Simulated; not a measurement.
Breaking a bond: SMILES CF (CH3F). The C1–F5 bond (C1 also carries H, H, H; F5 carries nothing else) is varied alone, starting from the PBE0/def2-TZVP optimised geometry.

Level of theory: FIC MRCISD+Q on CASSCF(2,2)/cc-pVTZ, frozen core run with an electronic-structure code.

Problem. Relative to R = 1.38 Å, what are the energies at R = 1.32, 1.46, 2.47, 3.05 Å?

Solution. 1.8 kcal/mol at 1.32 Å, 2.3 kcal/mol at 1.46 Å, 97.2 kcal/mol at 2.47 Å, 112.5 kcal/mol at 3.05 Å.
